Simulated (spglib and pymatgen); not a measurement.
Consider the following.

```
CELL_PARAMETERS angstrom
      3.70654     2.13997     5.99931
     -3.70654     2.13997     5.99931
      0.00000    -4.27994     5.99931
ATOMIC_POSITIONS crystal
  Nd 0.50000 0.00000 0.00000
  Nd 0.00000 0.50000 0.00000
  Nd 0.00000 0.00000 0.50000
  Bi 0.00000 0.00000 0.00000
  Ru 0.50000 0.50000 0.50000
  Ru 0.00000 0.50000 0.50000
  Ru 0.50000 0.00000 0.50000
  Ru 0.50000 0.50000 0.00000
  O  0.41953 0.41953 0.83073
  O  0.58047 0.58047 0.16927
  O  0.83073 0.41953 0.41953
  O  0.16927 0.58047 0.58047
  O  0.41953 0.83073 0.41953
  O  0.58047 0.16927 0.58047
  O  0.82768 0.82768 0.41937
  O  0.17232 0.17232 0.58063
  O  0.41937 0.82768 0.82768
  O  0.58063 0.17232 0.17232
  O  0.82768 0.41937 0.82768
  O  0.17232 0.58063 0.17232
  O  0.12557 0.12557 0.12557
  O  0.87443 0.87443 0.87443
```

**Question.** Reduce this cell to its standard setting and name the space group.

**Answer.** Trigonal, point group -3m, Pearson symbol hR22; the primitive cell holds 22 atoms. Sites, in one of the equivalent choices of origin:

Space group R-3m, hexagonal axes (No. 166); a = b = 7.4131 Å, c = 17.9979 Å, α = β = 90.00°, γ = 120.00°

```tsv
atom	site	symmetry	x	y	z
Nd	9d	.2/m	0.5000	0.5000	0.5000
Bi	3a	-3m	0.0000	0.0000	0.0000
Ru	3b	-3m	0.0000	0.0000	0.5000
Ru	9e	.2/m	0.0000	0.5000	0.0000
O	18h	.m	0.0592	0.5296	0.1101
O	18h	.m	0.3945	0.1972	0.0249
O	6c	3m	0.0000	0.0000	0.1256
```

Structure: Materials Project mp-1220276, relaxed with DFT. (spglib and pymatgen; tolerance 0.01 Å.)
